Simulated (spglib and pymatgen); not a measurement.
```cif
data_Br4Er4O16W4
_chemical_formula_sum 'Er4 W4 Br4 O16'
_space_group_name_H-M_alt 'P-1'
_space_group_IT_number 2
_space_group_name_Hall '-P 1'
_cell_length_a 6.93118
_cell_length_b 7.18732
_cell_length_c 10.79881
_cell_angle_alpha 102.288
_cell_angle_beta 108.467
_cell_angle_gamma 95.157
loop_
_space_group_symop_operation_xyz
  'x, y, z'
  '-x, -y, -z'
loop_
_atom_site_label
_atom_site_type_symbol
_atom_site_symmetry_multiplicity
_atom_site_Wyckoff_symbol
_atom_site_fract_x
_atom_site_fract_y
_atom_site_fract_z
_atom_site_occupancy
Er1 Er 2 i 0.33150 0.90020 0.26790 1
Er2 Er 2 i 0.62370 0.33450 0.23520 1
W1 W 2 i 0.27510 0.18370 0.86750 1
W2 W 2 i 0.23280 0.41580 0.37450 1
Br1 Br 2 i 0.26500 0.01510 0.52130 1
Br2 Br 2 i 0.81320 0.27590 0.01730 1
O1 O 2 i 0.34920 0.26440 0.04520 1
O2 O 2 i 0.00420 0.10760 0.79650 1
O3 O 2 i 0.65270 0.62490 0.19840 1
O4 O 2 i 0.59070 0.00910 0.18550 1
O5 O 2 i 0.03600 0.65220 0.66650 1
O6 O 2 i 0.27050 0.60940 0.30170 1
O7 O 2 i 0.34110 0.50090 0.55460 1
O8 O 2 i 0.34240 0.22020 0.29530 1
```

Decompose the zone-centre vibrations into irreducible representations and say which are IR or Raman active.

Point group -1, 28 atoms in the primitive cell, 84 modes. Γ = 42Ag + 42Au. Acoustic: 3Au. IR active: 39Au. Raman active: 42Ag. Silent: none. (Labels as in phonopy's character tables, standard setting.)

Coordinates from mp-1192576 of the Materials Project (computed, not measured). (spglib and pymatgen; tolerance 0.01 Å.)
